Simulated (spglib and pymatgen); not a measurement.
Simulated powder pattern, Fe Kα, λ = 1.93735 Å (kinematic, ideal powder, no thermal factors, no anomalous dispersion; the 14 strongest lines at most, above 1 %, up to 2θ = 90°):

```
2θ (°)  I/Imax (%)
------  ----------
33.39           91
33.56          100
54.41           45
56.80           21
56.84           41
57.25           20
65.19           16
65.30           11
65.43           14
65.74           12
69.77           12
70.07           11
80.26          7.1
80.88          6.8
```

Q: Pick the candidate that matches the pattern.
A) Ga2Ag2SeS3, C2 (No. 5), a = 12.1813 Å, b = 5.8334 Å, c = 5.8761 Å, α = γ = 90.00°, β = 118.14°
B) Ga2Ag2Se3S, C2 (No. 5), a = 12.5334 Å, b = 6.0120 Å, c = 5.9736 Å, α = γ = 90.00°, β = 118.05°
C) GaCuSeS, I2₁2₁2₁ (No. 24), a = 5.4710 Å, b = 5.4782 Å, c = 10.8678 Å, α = β = γ = 90.00°
D) Zn2GaAgSe4, I-42m (No. 121), a = b = 5.8846 Å, c = 11.4185 Å, α = β = γ = 90.00°

A: B, Ga2Ag2Se3S, C2 (No. 5), a = 12.5334 Å, b = 6.0120 Å, c = 5.9736 Å, α = γ = 90.00°, β = 118.05°

Other candidates: Ga2Ag2SeS3, DFT-relaxed, Materials Project mp-1224856; Zn2GaAgSe4, DFT-relaxed, Materials Project mp-1206353; GaCuSeS, DFT-relaxed, Materials Project mp-1224872.

Coordinates from mp-1224864 of the Materials Project (computed, not measured). Worked out with spglib and pymatgen to 0.01 Å.
